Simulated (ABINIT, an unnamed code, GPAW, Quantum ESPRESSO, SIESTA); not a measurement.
## NaLiMg₆ (P1, 8 atoms in the cell) computed with different codes at matched settings

Self-consistent single point.

```xyz
8
Lattice="5.2414 0.0000 0.0000 0.0000 3.2231 5.5761 0.0000 -3.2231 5.5761" Properties=species:S:1:pos:R:3 pbc="T T T"
Na     2.5797    -0.0782     7.4746
Li     0.0241     0.0087     9.2214
Mg     0.0940    -1.6507     6.5382
Mg    -0.0274     1.6934     6.4311
Mg     0.0686    -0.1173     3.8726
Mg     2.5130    -1.6312     4.6731
Mg     2.6045     1.7637     4.6317
Mg     2.6265     0.0116     1.7657
```

All programs got the same cell, k-point mesh and kind of occupations (in the unnamed code's words: kpoints.mp_grid.grid = 3 3 3; scf.occupations.method = fermi_dirac; scf.occupations.width = 0.136 eV); potentials, basis and cutoffs are each program's usual ones.

```csv
code,model,pressure (GPa),largest force (eV/Å),cutoff
SIESTA,"GGA PBEsol, numerical atomic orbitals DZP, PseudoDojo PBEsol standard norm-conserving potentials (rewritten from UPF to PSML)",0.61,–,grid 350 Ry
Quantum ESPRESSO,"PBEsol, GBRV 1.5 ultrasoft (PBESOL) pseudopotentials",0.11,0.579,40 Ry
unnamed code,"PBEsol, PAW files made with PBE",0.10,0.578,420 eV
GPAW,"PBEsol, GPAW PAW datasets PBEsol (made by gpaw-setup)",0.10,0.580,800 eV
ABINIT,"PBEsol, norm-conserving pseudopotentials (PseudoDojo nc-sr-04 PBEsol standard)",0.12,0.579,44 Ha
```

Size of the force on each atom (eV/Å): Sizes of forces hide their directions.

```
code                Na1    Li2    Mg3    Mg4    Mg5    Mg6    Mg7    Mg8
----------------  -----  -----  -----  -----  -----  -----  -----  -----
Quantum ESPRESSO  0.402  0.189  0.403  0.211  0.579  0.458  0.350  0.408
unnamed           0.402  0.189  0.402  0.211  0.578  0.458  0.350  0.407
GPAW              0.403  0.189  0.403  0.211  0.580  0.459  0.352  0.408
ABINIT            0.402  0.189  0.407  0.214  0.579  0.461  0.350  0.411
```

A dash marks a value that a program does not give, or that is left out as unsure.

The spread over the programs that give each value: pressure within 0.51 GPa; largest force within 0.002 eV/Å.

The starting cell comes from a database of computed structures (which also holds hypothetical and non-ambient phases and stackings), without a prior relaxation at this level. Its atoms were displaced at random from the sites of space group no. 38. On the unnamed code's run: Without a gap this mesh is coarse (it stands for a supercell whose shortest vector is 16 Å).

Task: Why do the programs differ, and what cannot be compared?

Result: Differences of this kind can come from the potentials, where these differ, and from what each basis and cutoff leave unconverged. The valence holds different numbers of electrons (SIESTA 72, Quantum ESPRESSO 72, the unnamed code 72, GPAW 68, ABINIT 72). The zero of total energies and Fermi levels follows the potentials and each program's conventions, so they are not compared here. SIESTA uses small atom-centred bases, whose incompleteness enters pressures, forces and empty levels differently from a plane-wave cutoff. The unnamed code's pressure is given at a fixed set of plane waves, as the other plane-wave codes print theirs.

The shared mesh is coarse (it stands for a supercell whose shortest vector is 16 Å), so the values are not converged in it.

Left out of this page: CP2K (unsound by tests on forces, stress, charge or solver warnings); FLEUR (stopped by limits of time or memory).

Keys are those of the unnamed code.
